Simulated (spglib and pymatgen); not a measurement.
Space group Fm-3c (No. 226); a = b = c = 11.469 Å, α = β = γ = 90.00°

| atom | site | symmetry | x | y | z |
|---|---|---|---|---|---|
| La | 8a | 432 | 0.2500 | 0.2500 | 0.2500 |
| Cu | 8b | m-3. | 0.0000 | 0.0000 | 0.0000 |
| Cu | 96i | m.. | 0.0000 | 0.1169 | 0.1796 |

Question: Do the factor-group analysis of the Γ-point phonons.

Answer: Point group m-3m, 28 atoms in the primitive cell, 84 modes. Γ = 2A1g + 2A2g + 4Eg + 5T1g + 4T2g + A1u + A2u + 2Eu + 7T1u + 6T2u. Acoustic: T1u. IR active: 6T1u. Raman active: 2A1g + 4Eg + 4T2g. Silent: 2A2g + 5T1g + A1u + A2u + 2Eu + 6T2u. (Labels as in phonopy's character tables, standard setting.)

Structure: Materials Project mp-1194443, relaxed with DFT. By spglib and pymatgen, symprec 0.01 Å.
